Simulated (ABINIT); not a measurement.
# MgSiTe3 (Pm-3m): zone-centre phonons, part 3 of 3

Which modes does MgSiTe3 (Pm-3m) have at the zone centre?

ABINIT 10.8.3; DFT LDA, scalar-relativistic, plane waves, HGH norm-conserving pseudopotentials.

So far. Step 5 (Relaxation): The volume changes by +0.1 % in this run and stands +110.7 % from the first cell. Step 7 (Linear response at Γ): The acoustic modes at Γ come out as far as 1.3 cm⁻¹ from zero, where they should vanish, a small numerical error. The lowest optical mode is imaginary, 128i cm⁻¹, an instability at this level and on this k mesh. The relaxed cell has a = 5.216 Å (conventional setting).

The structure was built from a prototype and need not be the compound's stable phase.

### Step 8. Modes with the sum rule

anaddb reads the merged derivatives and imposes the acoustic sum rule.

The input, anaddb.abi:

```
ddb_filepath "gamma_DDB"
output_file "anaddb.abo"
outdata_prefix "anaddb"
asr 1
chneut 1
enunit 2
eivec 1
nph1l 1
qph1l 0.0 0.0 0.0 1.0
```

The input, mrgddb.in:

```
gamma_DDB
merged
2
dfpt_gammao_DDB
gso_DDB
```

Launch:

```console
$ mrgddb < mrgddb.in > mrgddb.log
$ OMP_NUM_THREADS=1 anaddb anaddb.abi > anaddb.log
```

anaddb.abo, the main output file:

```text
-outvars_anaddb: echo values of input variables ----------------------

 Miscellaneous information :
      enunit         2
       eivec         1
         asr         1
 First list of wavevector (reduced coord.) :
       nph1l         1
       qph1l
                     0.00000000E+00  0.00000000E+00  0.00000000E+00    1.000E+00

================================================================================

 read the DDB information and perform some checks

  ==== Info on the Cryst% object ====
 Real(R)+Recip(G) space primitive vectors, cartesian coordinates (Bohr,Bohr^-1):
 R(1)=  9.8571180  0.0000000  0.0000000  G(1)=  0.1014495  0.0000000  0.0000000
 R(2)=  0.0000000  9.8571180  0.0000000  G(2)=  0.0000000  0.1014495  0.0000000
 R(3)=  0.0000000  0.0000000  9.8571180  G(3)=  0.0000000  0.0000000  0.1014495
 Unit cell volume ucvol=  9.5774493E+02 bohr^3
 Angles (23,13,12)=  9.00000000E+01  9.00000000E+01  9.00000000E+01 degrees
 Time-reversal symmetry is present
 Reduced atomic positions [iatom, xred, symbol]:
    1)    0.5000000  0.5000000  0.5000000  Mg
    2)    0.0000000  0.0000000  0.0000000  Si
    3)    0.0000000  0.5000000  0.0000000  Te
    4)    0.0000000  0.0000000  0.5000000  Te
    5)    0.5000000  0.0000000  0.0000000  Te

 DDB file with 3 blocks has been read.

================================================================================

 Treat the first list of vectors

  Phonon wavevector (reduced coordinates) :  0.00000  0.00000  0.00000
 Phonon energies in Hartree :
  -5.838457E-04 -5.838457E-04 -5.838457E-04 -3.993201E-04 -3.993201E-04
  -3.993201E-04 -3.445640E-04 -3.445640E-04 -3.445640E-04  0.000000E+00
   0.000000E+00  0.000000E+00  8.603949E-04  8.603949E-04  8.603949E-04
 Phonon energies in meV     :
- -1.588725E+01 -1.588725E+01 -1.588725E+01 -1.086605E+01 -1.086605E+01
- -1.086605E+01 -9.376064E+00 -9.376064E+00 -9.376064E+00  0.000000E+00
-  0.000000E+00  0.000000E+00  2.341254E+01  2.341254E+01  2.341254E+01
 Phonon frequencies in cm-1    :
- -1.281393E+02 -1.281393E+02 -1.281393E+02 -8.764063E+01 -8.764063E+01
- -8.764063E+01 -7.562305E+01 -7.562305E+01 -7.562305E+01  0.000000E+00
-  0.000000E+00  0.000000E+00  1.888349E+02  1.888349E+02  1.888349E+02
 Phonon frequencies in Thz     :
- -3.841520E+00 -3.841520E+00 -3.841520E+00 -2.627400E+00 -2.627400E+00
- -2.627400E+00 -2.267122E+00 -2.267122E+00 -2.267122E+00  0.000000E+00
-  0.000000E+00  0.000000E+00  5.661126E+00  5.661126E+00  5.661126E+00
 Phonon energies in Kelvin  :
- -1.843639E+02 -1.843639E+02 -1.843639E+02 -1.260953E+02 -1.260953E+02
- -1.260953E+02 -1.088047E+02 -1.088047E+02 -1.088047E+02  0.000000E+00
-  0.000000E+00  0.000000E+00  2.716912E+02  2.716912E+02  2.716912E+02

 Eigendisplacements
 (will be given, for each mode : in cartesian coordinates
   for each atom the real part of the displacement vector,
   then the imaginary part of the displacement vector - absolute values smaller than 1.0d-7 are set to zero)
  Mode number    1   Energy   -5.838457E-04
 Attention : low frequency mode.
   (Could be unstable or acoustic mode)
-  1  0.00000000E+00  0.00000000E+00  4.11080480E-03
-     0.00000000E+00  0.00000000E+00  0.00000000E+00
-  2  0.00000000E+00  0.00000000E+00  1.19804192E-03
-     0.00000000E+00  0.00000000E+00  0.00000000E+00
-  3  0.00000000E+00  0.00000000E+00 -6.06863828E-04
-     0.00000000E+00  0.00000000E+00  0.00000000E+00
-  4  0.00000000E+00  0.00000000E+00  1.67017182E-04
-     0.00000000E+00  0.00000000E+00  0.00000000E+00
-  5  0.00000000E+00  0.00000000E+00 -6.06863828E-04
-     0.00000000E+00  0.00000000E+00  0.00000000E+00
  Mode number    2   Energy   -5.838457E-04
 Attention : low frequency mode.
   (Could be unstable or acoustic mode)
-  1  0.00000000E+00 -4.11080480E-03  0.00000000E+00
-     0.00000000E+00  0.00000000E+00  0.00000000E+00
-  2  0.00000000E+00 -1.19804192E-03  0.00000000E+00
-     0.00000000E+00  0.00000000E+00  0.00000000E+00
-  3  0.00000000E+00 -1.67017182E-04  0.00000000E+00
-     0.00000000E+00  0.00000000E+00  0.00000000E+00
-  4  0.00000000E+00  6.06863828E-04  0.00000000E+00
-     0.00000000E+00  0.00000000E+00  0.00000000E+00
-  5  0.00000000E+00  6.06863828E-04  0.00000000E+00
-     0.00000000E+00  0.00000000E+00  0.00000000E+00
  Mode number    3   Energy   -5.838457E-04
 Attention : low frequency mode.
   (Could be unstable or acoustic mode)
-  1  4.11080480E-03  0.00000000E+00  0.00000000E+00
-     0.00000000E+00  0.00000000E+00  0.00000000E+00
-  2  1.19804192E-03  0.00000000E+00  0.00000000E+00
-     0.00000000E+00  0.00000000E+00  0.00000000E+00
-  3 -6.06863828E-04  0.00000000E+00  0.00000000E+00
-     0.00000000E+00  0.00000000E+00  0.00000000E+00
-  4 -6.06863828E-04  0.00000000E+00  0.00000000E+00
-     0.00000000E+00  0.00000000E+00  0.00000000E+00
-  5  1.67017182E-04  0.00000000E+00  0.00000000E+00
-     0.00000000E+00  0.00000000E+00  0.00000000E+00
  Mode number    4   Energy   -3.993201E-04
 Attention : low frequency mode.
   (Could be unstable or acoustic mode)
-  1  0.00000000E+00  0.00000000E+00  0.00000000E+00
-     0.00000000E+00  0.00000000E+00  0.00000000E+00
-  2  0.00000000E+00  0.00000000E+00  0.00000000E+00
-     0.00000000E+00  0.00000000E+00  0.00000000E+00
-  3  0.00000000E+00  0.00000000E+00  1.46615408E-03
-     0.00000000E+00  0.00000000E+00  0.00000000E+00
-  4  0.00000000E+00  0.00000000E+00  0.00000000E+00
-     0.00000000E+00  0.00000000E+00  0.00000000E+00
-  5  0.00000000E+00  0.00000000E+00 -1.46615408E-03
-     0.00000000E+00  0.00000000E+00  0.00000000E+00
  Mode number    5   Energy   -3.993201E-04
 Attention : low frequency mode.
   (Could be unstable or acoustic mode)
-  1  0.00000000E+00  0.00000000E+00  0.00000000E+00
-     0.00000000E+00  0.00000000E+00  0.00000000E+00
-  2  0.00000000E+00  0.00000000E+00  0.00000000E+00
-     0.00000000E+00  0.00000000E+00  0.00000000E+00
-  3  0.00000000E+00  0.00000000E+00  0.00000000E+00
-     0.00000000E+00  0.00000000E+00  0.00000000E+00
-  4  0.00000000E+00 -1.46615408E-03  0.00000000E+00
-     0.00000000E+00  0.00000000E+00  0.00000000E+00
-  5  0.00000000E+00  1.46615408E-03  0.00000000E+00
-     0.00000000E+00  0.00000000E+00  0.00000000E+00
  Mode number    6   Energy   -3.993201E-04
 Attention : low frequency mode.
   (Could be unstable or acoustic mode)
-  1  0.00000000E+00  0.00000000E+00  0.00000000E+00
-     0.00000000E+00  0.00000000E+00  0.00000000E+00
-  2  0.00000000E+00  0.00000000E+00  0.00000000E+00
-     0.00000000E+00  0.00000000E+00  0.00000000E+00
-  3  1.46615408E-03  0.00000000E+00  0.00000000E+00
-     0.00000000E+00  0.00000000E+00  0.00000000E+00
-  4 -1.46615408E-03  0.00000000E+00  0.00000000E+00
-     0.00000000E+00  0.00000000E+00  0.00000000E+00
-  5  0.00000000E+00  0.00000000E+00  0.00000000E+00
-     0.00000000E+00  0.00000000E+00  0.00000000E+00
  Mode number    7   Energy   -3.445640E-04
 Attention : low frequency mode.
   (Could be unstable or acoustic mode)
-  1  0.00000000E+00  0.00000000E+00 -2.09895314E-03
-     0.00000000E+00  0.00000000E+00  0.00000000E+00
-  2  0.00000000E+00  0.00000000E+00  2.83999758E-03
-     0.00000000E+00  0.00000000E+00  0.00000000E+00
-  3  0.00000000E+00  0.00000000E+00 -6.02316828E-04
-     0.00000000E+00  0.00000000E+00  0.00000000E+00
-  4  0.00000000E+00  0.00000000E+00  9.79383079E-04
-     0.00000000E+00  0.00000000E+00  0.00000000E+00
-  5  0.00000000E+00  0.00000000E+00 -6.02316828E-04
-     0.00000000E+00  0.00000000E+00  0.00000000E+00
  Mode number    8   Energy   -3.445640E-04
 Attention : low frequency mode.
   (Could be unstable or acoustic mode)
-  1  0.00000000E+00  2.09895314E-03  0.00000000E+00
-     0.00000000E+00  0.00000000E+00  0.00000000E+00
-  2  0.00000000E+00 -2.83999758E-03  0.00000000E+00
-     0.00000000E+00  0.00000000E+00  0.00000000E+00
-  3  0.00000000E+00 -9.79383079E-04  0.00000000E+00
-     0.00000000E+00  0.00000000E+00  0.00000000E+00
-  4  0.00000000E+00  6.02316828E-04  0.00000000E+00
-     0.00000000E+00  0.00000000E+00  0.00000000E+00
-  5  0.00000000E+00  6.02316828E-04  0.00000000E+00
-     0.00000000E+00  0.00000000E+00  0.00000000E+00
  Mode number    9   Energy   -3.445640E-04
 Attention : low frequency mode.
   (Could be unstable or acoustic mode)
-  1  2.09895314E-03  0.00000000E+00  0.00000000E+00
-     0.00000000E+00  0.00000000E+00  0.00000000E+00
-  2 -2.83999758E-03  0.00000000E+00  0.00000000E+00
-     0.00000000E+00  0.00000000E+00  0.00000000E+00
-  3  6.02316828E-04  0.00000000E+00  0.00000000E+00
-     0.00000000E+00  0.00000000E+00  0.00000000E+00
-  4  6.02316828E-04  0.00000000E+00  0.00000000E+00
-     0.00000000E+00  0.00000000E+00  0.00000000E+00
-  5 -9.79383079E-04  0.00000000E+00  0.00000000E+00
-     0.00000000E+00  0.00000000E+00  0.00000000E+00
  Mode number   10   Energy    0.000000E+00
 Attention : low frequency mode.
   (Could be unstable or acoustic mode)
-  1  0.00000000E+00  0.00000000E+00 -1.12276332E-03
-     0.00000000E+00  0.00000000E+00  0.00000000E+00
-  2  0.00000000E+00  0.00000000E+00 -1.12271228E-03
-     0.00000000E+00  0.00000000E+00  0.00000000E+00
-  3  0.00000000E+00  0.00000000E+00 -1.12275087E-03
-     0.00000000E+00  0.00000000E+00  0.00000000E+00
-  4  0.00000000E+00  0.00000000E+00 -1.12272918E-03
-     0.00000000E+00  0.00000000E+00  0.00000000E+00
-  5  0.00000000E+00  0.00000000E+00 -1.12275087E-03
-     0.00000000E+00  0.00000000E+00  0.00000000E+00
  Mode number   11   Energy    0.000000E+00
 Attention : low frequency mode.
   (Could be unstable or acoustic mode)
-  1  0.00000000E+00 -1.12276332E-03  0.00000000E+00
-     0.00000000E+00  0.00000000E+00  0.00000000E+00
-  2  0.00000000E+00 -1.12271228E-03  0.00000000E+00
-     0.00000000E+00  0.00000000E+00  0.00000000E+00
-  3  0.00000000E+00 -1.12272918E-03  0.00000000E+00
-     0.00000000E+00  0.00000000E+00  0.00000000E+00
-  4  0.00000000E+00 -1.12275087E-03  0.00000000E+00
-     0.00000000E+00  0.00000000E+00  0.00000000E+00
-  5  0.00000000E+00 -1.12275087E-03  0.00000000E+00
-     0.00000000E+00  0.00000000E+00  0.00000000E+00
  Mode number   12   Energy    0.000000E+00
 Attention : low frequency mode.
   (Could be unstable or acoustic mode)
-  1  1.12276332E-03  0.00000000E+00  0.00000000E+00
-     0.00000000E+00  0.00000000E+00  0.00000000E+00
-  2  1.12271228E-03  0.00000000E+00  0.00000000E+00
-     0.00000000E+00  0.00000000E+00  0.00000000E+00
-  3  1.12275087E-03  0.00000000E+00  0.00000000E+00
-     0.00000000E+00  0.00000000E+00  0.00000000E+00
-  4  1.12275087E-03  0.00000000E+00  0.00000000E+00
-     0.00000000E+00  0.00000000E+00  0.00000000E+00
-  5  1.12272918E-03  0.00000000E+00  0.00000000E+00
-     0.00000000E+00  0.00000000E+00  0.00000000E+00
  Mode number   13   Energy    8.603949E-04
-  1  0.00000000E+00  0.00000000E+00 -7.57814002E-05
-     0.00000000E+00  0.00000000E+00  0.00000000E+00
-  2  0.00000000E+00  0.00000000E+00  2.96160804E-03
-     0.00000000E+00  0.00000000E+00  0.00000000E+00
-  3  0.00000000E+00  0.00000000E+00  3.97453150E-04
-     0.00000000E+00  0.00000000E+00  0.00000000E+00
-  4  0.00000000E+00  0.00000000E+00 -1.43234382E-03
-     0.00000000E+00  0.00000000E+00  0.00000000E+00
-  5  0.00000000E+00  0.00000000E+00  3.97453150E-04
-     0.00000000E+00  0.00000000E+00  0.00000000E+00
  Mode number   14   Energy    8.603949E-04
-  1  0.00000000E+00 -7.57814002E-05  0.00000000E+00
-     0.00000000E+00  0.00000000E+00  0.00000000E+00
-  2  0.00000000E+00  2.96160804E-03  0.00000000E+00
-     0.00000000E+00  0.00000000E+00  0.00000000E+00
-  3  0.00000000E+00 -1.43234382E-03  0.00000000E+00
-     0.00000000E+00  0.00000000E+00  0.00000000E+00
-  4  0.00000000E+00  3.97453150E-04  0.00000000E+00
-     0.00000000E+00  0.00000000E+00  0.00000000E+00
-  5  0.00000000E+00  3.97453150E-04  0.00000000E+00
-     0.00000000E+00  0.00000000E+00  0.00000000E+00
  Mode number   15   Energy    8.603949E-04
-  1  7.57814002E-05  0.00000000E+00  0.00000000E+00
-     0.00000000E+00  0.00000000E+00  0.00000000E+00
-  2 -2.96160804E-03  0.00000000E+00  0.00000000E+00
-     0.00000000E+00  0.00000000E+00  0.00000000E+00
-  3 -3.97453150E-04  0.00000000E+00  0.00000000E+00
-     0.00000000E+00  0.00000000E+00  0.00000000E+00
-  4 -3.97453150E-04  0.00000000E+00  0.00000000E+00
-     0.00000000E+00  0.00000000E+00  0.00000000E+00
-  5  1.43234382E-03  0.00000000E+00  0.00000000E+00
-     0.00000000E+00  0.00000000E+00  0.00000000E+00

 Analysis of degeneracies and characters (maximum tolerance=1.00E-06 a.u.)
 For each vibration mode, or group of modes if degenerate,
 the characters are given for each symmetry operation (see the list in the log file).
 Symmetry characters of vibration mode #   1
       degenerate with vibration modes #   2 to    3
  3.0 -3.0 -1.0  1.0 -1.0  1.0 -1.0  1.0  1.0 -1.0 -1.0  1.0  1.0 -1.0 -1.0  1.0
 -0.0  0.0 -0.0  0.0  0.0 -0.0  0.0 -0.0  1.0 -1.0 -1.0  1.0 -1.0  1.0  1.0 -1.0
 -0.0  0.0  0.0 -0.0  0.0 -0.0 -0.0  0.0  1.0 -1.0  1.0 -1.0 -1.0  1.0 -1.0  1.0
 Symmetry characters of vibration mode #   4
       degenerate with vibration modes #   5 to    6
  3.0 -3.0 -1.0  1.0 -1.0  1.0 -1.0  1.0 -1.0  1.0  1.0 -1.0 -1.0  1.0  1.0 -1.0
  0.0 -0.0 -0.0  0.0  0.0 -0.0 -0.0  0.0 -1.0  1.0  1.0 -1.0  1.0 -1.0 -1.0  1.0
  0.0 -0.0  0.0 -0.0 -0.0  0.0 -0.0  0.0 -1.0  1.0 -1.0  1.0  1.0 -1.0  1.0 -1.0
 Symmetry characters of vibration mode #   7
       degenerate with vibration modes #   8 to    9
  3.0 -3.0 -1.0  1.0 -1.0  1.0 -1.0  1.0  1.0 -1.0 -1.0  1.0  1.0 -1.0 -1.0  1.0
 -0.0  0.0 -0.0  0.0  0.0 -0.0  0.0 -0.0  1.0 -1.0 -1.0  1.0 -1.0  1.0  1.0 -1.0
 -0.0  0.0  0.0 -0.0  0.0 -0.0 -0.0  0.0  1.0 -1.0  1.0 -1.0 -1.0  1.0 -1.0  1.0
 Symmetry characters of vibration mode #  10
       degenerate with vibration modes #  11 to   12
  3.0 -3.0 -1.0  1.0 -1.0  1.0 -1.0  1.0  1.0 -1.0 -1.0  1.0  1.0 -1.0 -1.0  1.0
  0.0 -0.0 -0.0  0.0 -0.0  0.0 -0.0  0.0  1.0 -1.0 -1.0  1.0 -1.0  1.0  1.0 -1.0
  0.0 -0.0 -0.0  0.0 -0.0  0.0 -0.0  0.0  1.0 -1.0  1.0 -1.0 -1.0  1.0 -1.0  1.0
 Symmetry characters of vibration mode #  13
       degenerate with vibration modes #  14 to   15
  3.0 -3.0 -1.0  1.0 -1.0  1.0 -1.0  1.0  1.0 -1.0 -1.0  1.0  1.0 -1.0 -1.0  1.0
  0.0 -0.0 -0.0  0.0 -0.0  0.0  0.0 -0.0  1.0 -1.0 -1.0  1.0 -1.0  1.0  1.0 -1.0
  0.0 -0.0 -0.0  0.0  0.0 -0.0 -0.0  0.0  1.0 -1.0  1.0 -1.0 -1.0  1.0 -1.0  1.0
-
```

Wall time 0.5 s (1 thread of Arm Neoverse V1, shared host).

Read from the output:

```
lowest optical zone-centre mode : -128.1 cm⁻¹
```

No LO-TO term; unit eigenvectors of the mass-weighted matrix, from anaddb's displacements. The modes at Γ (shares of kinetic energy by element, %) (negative means imaginary):

| mode | frequency (cm⁻¹) | symmetry | Mg % | Si % | Te % |
| --- | --- | --- | --- | --- | --- |
| 1 | -128.1 | T1u | 75 | 7 | 18 |
| 2 | -128.1 | T1u | 75 | 7 | 18 |
| 3 | -128.1 | T1u | 75 | 7 | 18 |
| 4 | -87.6 | T2u | 0 | 0 | 100 |
| 5 | -87.6 | T2u | 0 | 0 | 100 |
| 6 | -87.6 | T2u | 0 | 0 | 100 |
| 7 | -75.6 | T1u | 20 | 41 | 39 |
| 8 | -75.6 | T1u | 20 | 41 | 39 |
| 9 | -75.6 | T1u | 20 | 41 | 39 |
| 10 | 0.0 | acoustic | 6 | 6 | 88 |
| 11 | 0.0 | acoustic | 6 | 6 | 88 |
| 12 | 0.0 | acoustic | 6 | 6 | 88 |
| 13 | 188.8 | T1u | 0 | 45 | 55 |
| 14 | 188.8 | T1u | 0 | 45 | 55 |
| 15 | 188.8 | T1u | 0 | 45 | 55 |

Displacements in mode 1 (-128.1 cm⁻¹), the largest set to 1:
```
Mg1  0.00  0.00  1.00
Si2  0.00  0.00  0.29
Te3  0.00  0.00 -0.15
Te4  0.00  0.00  0.04
Te5  0.00  0.00 -0.15
```

Displacements in mode 13 (188.8 cm⁻¹), the largest set to 1:
```
Mg1  0.00  0.00 -0.03
Si2  0.00  0.00  1.00
Te3  0.00  0.00  0.13
Te4  0.00  0.00 -0.48
Te5  0.00  0.00  0.13
```

The rule moves no optical mode by more than 0.1 cm⁻¹.

### Step 9. Outcome

| Property | Result |
| --- | --- |
| space group after relaxation | Pm-3m |
| volume per atom | 28.4 Å³ |
| highest optical zone-centre mode (no LO-TO term) | 188.8 cm⁻¹ |
| lowest optical zone-centre mode | -128.1 cm⁻¹ |
| imaginary optical modes at the zone centre (no q mesh in this session) | yes |

At the LDA level the optical modes of MgSiTe3 (Pm-3m) at the zone centre run from 128i to 189 cm⁻¹, so the structure is a saddle point, with 9 modes beyond 10i cm⁻¹ there. These are harmonic frequencies at zero temperature: anharmonic shifts and linewidths and thermal expansion are left out. Spin-orbit coupling is left out, which can matter for the heavy elements here. The HGH files keep few electrons and have no core correction, which is cheap but rough for Mg. In a metal the frequencies hang on the k mesh and the smearing, most of all near Kohn anomalies. The structure is a hypothetical one, built on a prototype.

[Host names and launcher messages were left out of these logs when they were recorded.]

[Logs are printed without paths, hosts, clocks, repeated set-up lines and the standing remarks that a program may print on its own settings, such as how far it seeks lower states.]

[Hosts, paths, dates, database ids (printed as entryN), source tags and the programs' standing remarks are cut or masked in the printed files.]
